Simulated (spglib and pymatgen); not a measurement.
Mn$_{5}$VO$_{8}$: a form to analyse

Space group P-1 (No. 2); a = 5.4058 Å, b = 6.1854 Å, c = 10.1784 Å, α = 106.88°, β = 99.32°, γ = 90.49°

| atom | site | symmetry | x | y | z |
|---|---|---|---|---|---|
| Mn | 2i | 1 | 0.2418 | 0.3627 | 0.7315 |
| Mn | 2i | 1 | 0.5052 | 0.2498 | 0.0038 |
| Mn | 2i | 1 | 0.2584 | 0.8931 | 0.2663 |
| Mn | 2i | 1 | 0.2535 | 0.3809 | 0.2667 |
| Mn | 1a | -1 | 0.0000 | 0.0000 | 0.0000 |
| Mn | 1c | -1 | 0.0000 | 0.5000 | 0.0000 |
| V | 2i | 1 | 0.8028 | 0.2129 | 0.4269 |
| O | 2i | 1 | 0.6301 | 0.4114 | 0.3676 |
| O | 2i | 1 | 0.3665 | 0.0468 | 0.6336 |
| O | 2i | 1 | 0.8898 | 0.3522 | 0.1227 |
| O | 2i | 1 | 0.0996 | 0.2096 | 0.8916 |
| O | 2i | 1 | 0.3930 | 0.5734 | 0.1399 |
| O | 2i | 1 | 0.3271 | 0.0567 | 0.1118 |
| O | 2i | 1 | 0.0878 | 0.1846 | 0.3668 |
| O | 2i | 1 | 0.1317 | 0.6976 | 0.3865 |

Primitive lattice vectors (Å):
```
 5.4058   0.0000   0.0000
-0.0524   6.1852   0.0000
-1.6476  -2.9688   9.5954
```

Give the reciprocal lattice vectors (with 2π) and the volume of the Brillouin zone.

rows in 1/Å:
```
1.1623  0.0098  0.2026
0.0000  1.0158  0.3143
0.0000  0.0000  0.6548
```

Zone volume 0.7731 Å⁻³.

How many irreducible k-points remain of a Γ-centred 8×8×5 mesh, with time reversal?

162 of 320.

Structure: Materials Project mp-1194191, relaxed with DFT. By spglib and pymatgen, symprec 0.01 Å.
